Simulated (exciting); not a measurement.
Consider NaGeN, space group P6_3mc.

```xyz
6
Lattice="3.1053 0.0000 0.0000 -1.5527 2.6893 0.0000 0.0000 0.0000 10.5219" Properties=species:S:1:pos:R:3 pbc="T T T"
Ge    0.0000    0.0000    0.0094
Ge    0.0000    0.0000    5.2703
Na    0.0000    1.7929    2.6703
Na    1.5527    0.8964    7.9312
N     1.5527    0.8964    0.9465
N     0.0000    1.7929    6.2075
```

Absorber: atom 3, with nearest neighbours 3 N at 2.49 Å, 6 Na at 3.11 Å, 3 Ge at 3.16 Å and 3 Ge at 3.21 Å (site symmetry 3m). Method: exciting, all-electron LAPW+lo, LDA, exchange and screened direct term (singlet BSE), 6×6×1 shifted k points, 31 conduction bands, |G+q| up to 3 bohr⁻¹, full RPA screening with nempty = 59, Lorentzian half width 0.45 eV.

Q: What does the Na K spectrum look like, and is there a bound core exciton?

Bound core exciton? Undecided on this mesh: the first bright state (over 5 % of the brightest) lies at -0.08 eV from the Kohn–Sham onset and at -0.75 eV from the lowest bare transition of its own mesh. Maxima (height): 0.6 eV (0.65), 2.5 eV (1.00), 4.0 eV (0.76), 6.6 eV (0.63), 8.6 eV (0.70), 10.7 eV (0.84) and 12.6 eV (0.60).

Energy from the Kohn–Sham onset, core level to the lowest empty state found on the meshes used; Im ε in relative units:

```
E (eV)  Im ε
  -4.0  0.02
  -3.5  0.03
  -3.0  0.03
  -2.5  0.04
  -2.0  0.05
  -1.5  0.07
  -1.0  0.11
  -0.5  0.22
   0.0  0.48
   0.5  0.65
   1.0  0.61
   1.5  0.59
   2.0  0.66
   2.5  1.00
   3.0  0.76
   3.5  0.65
   4.0  0.76
   4.5  0.64
   5.0  0.52
   5.5  0.53
   6.0  0.52
   6.5  0.62
   7.0  0.58
   7.5  0.51
   8.0  0.58
   8.5  0.69
   9.0  0.64
   9.5  0.59
  10.0  0.74
  10.5  0.81
  11.0  0.80
  11.5  0.72
  12.0  0.59
  12.5  0.59
  13.0  0.51
  13.5  0.35
  14.0  0.31
  14.5  0.30
  15.0  0.24
  15.5  0.21
  16.0  0.22
  16.5  0.24
  17.0  0.30
```

A mesh of 36 points doesn't converge binding energies, and fine structure above the first lines is partly noise of the mesh. The kernel cutoff is low for a compact core orbital, so the effect of exchange is a lower bound. The zero comes from the unshifted 6×6×1 ground-state mesh; it is exact only where the band minimum lies on that mesh. The Kohn–Sham onset, 1024 eV, is no photon energy (tabulated edge of the element: 1070.8 eV): the scale needs a rigid shift. Bands and screening come from semilocal DFT, whose small gap overscreens. Vibrations and energy-dependent lifetimes are left out. The structure is a Materials Project entry, computed there, and may be a hypothetical form.

Wall times in the study that this comes from, which may hold more runs than are used here (exciting, LDA, LAPW, NaGeN, 6 atoms, k-mesh 6×6×1), all on 4 MPI ranks of Intel Xeon at 2.70GHz, shared host:

| run | empty bands | runs | wall time |
| --- | --- | --- | --- |
| SCF | – | 2 | 64 to 66 s each |
| core-level BSE | 31 | 1 | 17 min |

Each time is that of one step. Some steps read the files of earlier runs, which need not all be listed here.

[Banner, clock and machine lines of the logs are left out without a mark of their own.]

[Logs are printed without paths, hosts, clocks, repeated set-up lines and the standing remarks that a program may print on its own settings, such as how far it seeks lower states.]

[Hosts, paths, dates, database ids (printed as entryN), source tags and the programs' standing remarks are cut or masked in the printed files.]
